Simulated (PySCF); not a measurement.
**Exercise with solution: oscillator strength and radiative lifetime**

C3H7BO2, SMILES O(B1CCO1)C.

Coordinates come from a B3LYP-D3(BJ)/def2-SVP optimisation. This is a generated structure with no PubChem entry under its InChIKey; it may be hypothetical. Other conformers were not sampled.

TDA-PBE/def2-SVPD (PySCF) puts the first singlet state with f over 0.02 at 6.77 eV (vertical), with the transition dipole (-0.142, -0.040, -0.339) in atomic units.

Find the oscillator strength, the wavelength and the radiative lifetime that this transition would have in vacuum if emission retraced absorption.


|μ|² = 0.1367 au, so |μ| = 0.94 D. ΔE = 6.77/27.211 = 0.2488 hartree. f = (2/3) ΔE |μ|² = 0.023 (the program prints 0.023).
λ = 1239.84/6.77 = 183 nm; ν = 54604 cm⁻¹.
Einstein's coefficient A = 0.6670 ν² f s⁻¹ (ν in cm⁻¹) = 4.5e7 s⁻¹, so τ = 1/A = 22 ns. This state is S2; the lower singlet has f = 0.001. The figure is the radiative limit of this one transition; relaxation, internal conversion, crossing to triplets and a medium change what is measured.
